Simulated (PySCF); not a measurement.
Gas-phase reaction: 2 CH₃ + 2 CH = C₄H₈ (cyclic)

Computed with PySCF and rigid-rotor harmonic-oscillator thermochemistry at 1 bar. Table values come from the NASA 1993 polynomials. † marks an energy on the PBE0/def2-TZVP geometry and frequencies. Open shells (unrestricted): CH₃ (multiplicity 2), CH (multiplicity 2); the rest are closed-shell singlets. Spin-orbit splitting is ignored; it lowers the true energy and changes the entropy of CH. The table's entry may be an old estimate for CH, C₄H₈ (cyclic) (not checked at source). Warning, spin contamination: CH (r2SCAN/def2-TZVP†, ωB97M-V/def2-TZVP†).

ωB97M-V/def2-TZVP† gives ΔH°(298 K) = -1470.0 kJ.

Question: What does r2SCAN/def2-TZVP† give, and where does the table lie?

Answer: r2SCAN/def2-TZVP†: -1438.6 kJ. Table: -1460.1 kJ.
